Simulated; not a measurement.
**A self-consistent single point of AlNi (Pm-3m, 2 atoms in the cell) with the unnamed code**

Method: PBE, PAW files (plane waves; the unnamed code).

The input file:

Input for the unnamed code:
```yaml
crystal:
  lattice:
    - [2.867431, 0.000000, 0.000000]
    - [0.000000, 2.867431, 0.000000]
    - [0.000000, 0.000000, 2.867431]
  atoms:
    - { symbol: Al, position: [0.500000, 0.500000, 0.500000] }
    - { symbol: Ni, position: [0.000000, 0.000000, 0.000000] }
basis:
  ecutwfc: 420.0 eV
kpoints:
  mp_grid: { grid: [8, 8, 8] }
hamiltonian:
  xc: pbe
  pseudopotentials: { paw: { folder: ./paw }, kind: paw }
scf:
  occupations: { method: fermi_dirac, width: 0.1 eV }
output:
  forces: true
  eigenvalues: true
  stress: true
```

Output, abridged:

```
WARN dft: RAYON_NUM_THREADS=1 ignored (pool sized by the plan → 1); use --threads N
Pseudopotentials: kind: paw
Pseudopotential: Al, paw, valence charge 3
Pseudopotential: Ni, paw, valence charge 18
Crystal: 2 atoms, lattice volume = 23.576 Å³
Basis set: ecut = 420 eV, 461 PW (Γ), exchange–correlation on 40×40×40 points (8 copies of the dense FFT grid, shifted against one another)
Bands: 15, of which v1, the nominal top of the filled ones, is band 11 counted from 1 (10 counted from 0)
Symmetry: 48 space group operations
Space group: Pm-3m (ITA 221), of the structure as read, at distance tolerance 2.9e-5 Å
k-points: 35 of 512
Initial density: superposition of atomic densities (chi_scale 0.1, normalization cell, long waves kept (reshape's long-wave potential 0.00 eV rms))
Initial wavefunctions: pseudopotential atomic-orbital guess
Eigensolver: davidson
Functional: x = pbe(κ = 0.804, μ = 0.2195149727645171), c = pbe(β = 0.06672455060314922)
SCF iter   1: F=—  HF=-6378.932886 eV  |F-HF|=—  |Δ(HF+E_count)|=         —  Δρ=9.22e-2  dr2=1.83e0  ethr=3.10e-3  ⟨swp⟩=4.1  Hψ=2357  notcnv=0
all-band conjugate gradients solve this SCF's bands
preconditioner: auto → none
SCF iter   2: F=—  HF=-6378.755237 eV  |F-HF|=—  |Δ(HF+E_count)|=   1.78e-1  Δρ=6.11e-2  dr2=9.25e-1  ethr=3.10e-3  ⟨swp⟩=2.0  Hψ=955  notcnv=0  defer=4
SCF iter   3: F=—  HF=-6378.563008 eV  |F-HF|=—  |Δ(HF+E_count)|=   1.92e-1  Δρ=2.65e-2  dr2=1.30e-1  ethr=3.10e-3  ⟨swp⟩=2.0  Hψ=694  notcnv=0  defer=4
SCF iter   4: F=—  HF=-6378.542520 eV  |F-HF|=—  |Δ(HF+E_count)|=   2.05e-2  Δρ=4.24e-3  dr2=2.39e-3  ethr=6.19e-4  ⟨swp⟩=2.1  Hψ=937  notcnv=0  defer=4
SCF iter   5: F=—  HF=-6378.542659 eV  |F-HF|=—  |Δ(HF+E_count)|=   1.39e-4  Δρ=4.46e-4  dr2=2.53e-5  ethr=1.14e-5  ⟨swp⟩=2.3  Hψ=863  notcnv=0  defer=4
SCF iter   6: F=—  HF=-6378.542624 eV  |F-HF|=—  |Δ(HF+E_count)|=   3.56e-5  Δρ=7.05e-5  dr2=6.95e-7  ethr=1.20e-7  ⟨swp⟩=2.4  Hψ=791  notcnv=0  defer=4
SCF iter   7: F=-6378.542624 eV  HF=-6378.542624 eV  |F-HF|=4.22e-9  |Δ(HF+E_count)|=   1.53e-8  Δρ=4.58e-6  dr2=2.96e-9  ethr=4.76e-10  ⟨swp⟩=5.5  Hψ=2413  notcnv=0
SCF 1 converged in 7 iterations: F = -6378.542624 eV  dr2 = 2.96e-9
SCF converged after 7 iterations
Free energy (F): -6378.542624 eV
Harris-Foulkes:  -6378.542624 eV  (|F-HF|=4.22e-9)
Internal energy: -6378.508469 eV  (E = F + TS)
E sigma→0 (E₀):  -6378.525546 eV
Entropy (-TS):   -0.034155 eV (-17.077 meV/atom)
Fermi energy:    14.062718 eV
--- Per-component energies (eV) ---
  E_band       = -334.489393
  E_kinetic    = 368.557834
  E_local      = -3725.369229  (includes V_loc(G=0)·N_el)
  E_nonlocal   = -108.246978
  E_hartree    = 1957.033483
  E_xc         = -152.687701
  E_vxc        = -177.637915  (∫ρ·V_xc dr)
  E_paw        = -2127.984751  (= ΣΔE_a)
  E_vpaw       = -605.856144  (= ΣTr[D̂ρ^β])
  E_aug_tail   = 0.000804  (compensation charges beyond the density's cutoff)
  E_ewald      = -2589.811931
  E_smearing   = -0.034155  (= −TS)
  E_closure    = -0.000000  (closes the sum)
  Σ components = -6378.542624   (vs F -6378.542624, Δ=0.00e0)
--- Forces (eV/Å), atoms counted from 1 ---
  atom   1  Al     0.00000000    -0.00000000     0.00000000
  atom   2  Ni    -0.00000000     0.00000000     0.00000000
  max |Σ_I F_I| component: 2.38e-31 eV/Å
--- Stress (GPa, compression-positive) ---
        4.638413       0.000000       0.000000
        0.000000       4.638413       0.000000
        0.000000       0.000000       4.638413
  P = ⅓ Tr σ = 4.6384 GPa (46.384 kbar)
  The stress holds the Pulay correction. Without it, at fixed plane waves, as pw.x and ABINIT print it: P = 4.5809 GPa
--- Band table (eV; the first three rows and the last of 35) ---
  k-point 0: bands = ["-89.2340", "-49.6390", "-49.6390", "-49.6390", "2.8537", "10.8069", "10.8069", "12.5474", "12.5474", "12.5474", "19.6548", "19.6548", "19.6548", "22.2462", "22.2462"]
  k-point 1: bands = ["-89.2337", "-49.6426", "-49.6387", "-49.6387", "3.1438", "10.7728", "10.8747", "12.4257", "12.4257", "12.5607", "17.4638", "20.0321", "20.0321", "22.2585", "24.1206"]
  k-point 2: bands = ["-89.2332", "-49.6511", "-49.6381", "-49.6381", "4.0006", "10.4128", "11.0438", "12.1576", "12.1576", "12.5930", "14.9519", "21.0720", "21.0720", "22.2925", "25.8503"]
  k-point 34: bands = ["-89.2294", "-49.6589", "-49.6589", "-49.6589", "9.9359", "9.9359", "9.9359", "13.1209", "13.1209", "16.0609", "16.0609", "16.0609", "17.9386", "18.6338", "18.6338"]
```

The run converged in 7 iterations.

The starting cell comes from a database of computed structures (which also holds hypothetical and non-ambient phases and stackings), without a prior relaxation at this level. Its lattice was rescaled by a random factor within 2.5 % of one. Spin polarisation is off. With a pressure of about 5 GPa the cell is away from its equilibrium volume at this level. The unnamed code's pressure includes its estimate of the finite-basis (Pulay) stress.
